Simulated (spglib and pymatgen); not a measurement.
```yaml
crystal:
  lattice:
    - [4.30531, -2.75483, 0.00000]
    - [4.30531, 2.75483, 0.00000]
    - [-0.44726, 0.00000, 7.97888]
  atoms:
    - { symbol: Ba, position: [0.00000, 0.00000, 0.50000] }
    - { symbol: Ti, position: [0.00000, 0.00000, 0.00000] }
    - { symbol: As, position: [0.36399, 0.36399, 0.20281] }
    - { symbol: As, position: [0.63601, 0.63601, 0.79719] }
    - { symbol: O, position: [0.30637, 0.30637, 0.40173] }
    - { symbol: O, position: [0.69363, 0.69363, 0.59827] }
    - { symbol: O, position: [0.22657, 0.73331, 0.17985] }
    - { symbol: O, position: [0.77343, 0.26669, 0.82015] }
    - { symbol: O, position: [0.26669, 0.77343, 0.82015] }
    - { symbol: O, position: [0.73331, 0.22657, 0.17985] }
    - { symbol: O, position: [0.22043, 0.22043, 0.04593] }
    - { symbol: O, position: [0.77957, 0.77957, 0.95407] }
```

Give the reciprocal lattice vectors (with 2π) and the volume of the Brillouin zone.

rows in 1/Å:
```
 0.7297  -1.1404   0.0409
 0.7297   1.1404   0.0409
 0.0000   0.0000   0.7875
```

Zone volume 1.311 Å⁻³.

Reduce the Γ-centred 8×8×4 Monkhorst–Pack mesh by symmetry and time reversal: how many points are left?

78 of 256.

The structure is the DFT-relaxed one (GGA, GGA+U or r2SCAN) of Materials Project entry mp-1214314. (spglib and pymatgen; tolerance 0.01 Å.)
